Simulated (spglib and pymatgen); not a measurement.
AgO: one structure

This cell was written in a non-standard basis with a shifted origin.

```
CELL_PARAMETERS angstrom
      1.64570     0.00000    -5.28362
      0.00000     3.52428     0.00000
      7.44293     3.52428    -5.28362
ATOMIC_POSITIONS crystal
  Ag 0.21214 0.59163 0.53713
  Ag 0.71214 0.09163 0.53713
  Ag 0.21214 0.09163 0.03713
  Ag 0.71214 0.59163 0.03713
  O  0.72431 0.04997 0.74472
  O  0.19997 0.96515 0.32954
  O  0.69997 0.13329 0.32954
  O  0.22431 0.21811 0.74472
```

Q: What is the symmetry of this crystal? Give space group, standard cell and sites.

A: Monoclinic, point group 2/m, Pearson symbol mP8; the primitive cell holds 8 atoms. Sites, in one of the equivalent choices of origin:

Space group P2₁/c (No. 14); a = 5.7972 Å, b = 3.5243 Å, c = 5.5340 Å, α = γ = 90.00°, β = 107.30°

```json
[
 {"atom": "Ag", "site": "2a", "symmetry": "-1", "x": "0.0000", "y": "0.0000", "z": "0.0000"},
 {"atom": "Ag", "site": "2d", "symmetry": "-1", "x": "0.5000", "y": "0.0000", "z": "0.5000"},
 {"atom": "O", "site": "4e", "symmetry": "1", "x": "0.7076", "y": "0.1659", "z": "0.2802"}
]
```

The structure is the DFT-relaxed one (GGA, GGA+U or r2SCAN) of Materials Project entry mp-1079720. (spglib and pymatgen; tolerance 0.01 Å.)
